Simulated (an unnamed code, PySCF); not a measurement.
Potential energy curve for SeH, doublet.

- CASSCF(7,5)/aug-cc-pVDZ (unnamed code)
- UCCSD(T) = CCSD(T) on UHF/aug-cc-pVDZ, cores with 3d frozen (unnamed code)
- ROMP2 = MP2 on ROHF/aug-cc-pVDZ, cores with 3d frozen run with the unnamed code
- UMP2/3-21G = unrestricted MP2 (frozen core)/3-21G (PySCF)
- ROCCSD(T) = CCSD(T) on ROHF/aug-cc-pVDZ, cores with 3d frozen (unnamed code)

Energies are in kJ/mol, each relative to the lowest point of its own curve between 1.26 and 1.79 Å, where full CI is lowest.

```tsv
R / Å	CASSCF(7,5)	UCCSD(T)	ROMP2	UMP2/3-21G	ROCCSD(T)
1.08	345.4	342.0	336.6	326.4	342.0
1.17	176.0	172.9	168.2	165.4	172.9
1.26	76.6	73.9	70.3	72.1	74.0
1.31	42.8	40.5	37.5	40.6	40.5
1.38	14.1	12.5	10.5	13.8	12.5
1.44	2.6	1.8	0.8	2.8	1.8
1.49	0.0	0.0	0.0	0.0	0.0
1.52	0.8	1.4	2.0	0.5	1.4
1.57	5.4	6.9	8.7	4.3	6.9
1.63	(withheld)	17.9	21.2	12.7	17.9
1.71	32.7	37.4	43.3	29.3	37.4
1.79	53.6	60.5	69.2	51.8	60.5
1.88	79.0	88.6	(withheld)	84.2	88.3
2.04	123.8	139.3	(withheld)	136.6	137.9
2.23	170.4	193.4	225.2	174.7	190.1
2.42	206.0	236.5	283.6	195.7	231.1
2.66	235.3	272.2	—	209.5	—
2.98	254.7	292.9	—	217.7	—
3.29	262.2	299.4	—	220.8	—
3.78	265.9	302.5	—	222.7	—
4.34	(withheld)	303.5	—	223.3	—
5.13	(withheld)	(withheld)	—	223.5	—
```

Question: Fill in the missing entries.

Answer: 
- 1.63, CASSCF(7,5): 15.1
- 1.88, ROMP2: 101.0
- 2.04, ROMP2: 159.3
- 4.34, CASSCF(7,5): 266.9
- 5.13, CASSCF(7,5): 267.1
- 5.13, UCCSD(T): 303.8

A dash means that the run gave no value there, or that the column was ended at a point which the program doubted or which failed a test of continuity chosen for this set; such a test can also cut sound points.

The unrestricted determinant behind UCCSD(T), UMP2/3-21G is spin-contaminated at 1.88 to 5.13 Å (<S²> up to 1.8, against 0.75 for a pure doublet). The T1 diagnostic of CCSD on the restricted reference of ROMP2, ROCCSD(T) exceeds 0.045 at 2.42 to 2.66 Å.
